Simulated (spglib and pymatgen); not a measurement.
# La₃Al: a form to analyse

An unreduced description of a crystal follows.

```xyz
8
Lattice="3.6254 6.2793 5.4577 0.0000 0.0000 -5.4577 -7.2507 0.0000 0.0000" Properties=species:S:1:pos:R:3 pbc="T T T"
Al    -1.0812     4.3967     2.4838
Al    -4.7066     2.3036    -0.2452
La    -1.0812     2.4974    -0.2451
La    -3.0618     1.3539    -2.9740
La    -4.7066     4.2029     2.4838
La     0.5636     5.3463    -0.2451
La    -6.3514     1.3539    -2.9740
La    -2.7261     5.3463    -0.2451
```

Q: Find the space group, the conventional cell and the occupied Wyckoff positions.

A: Hexagonal, point group 6/mmm, Pearson symbol hP8; the primitive cell holds 8 atoms. Sites, in one of the equivalent choices of origin:

Space group P6₃/mmc (No. 194); a = b = 7.2507 Å, c = 5.4577 Å, α = β = 90.00°, γ = 120.00°

| atom | site | symmetry | x | y | z |
|---|---|---|---|---|---|
| La | 6h | mm2 | 0.3642 | 0.1821 | 0.2500 |
| Al | 2c | -6m2 | 0.3333 | 0.6667 | 0.2500 |

Structure: Materials Project mp-1084828, relaxed with DFT. By spglib and pymatgen, symprec 0.01 Å.
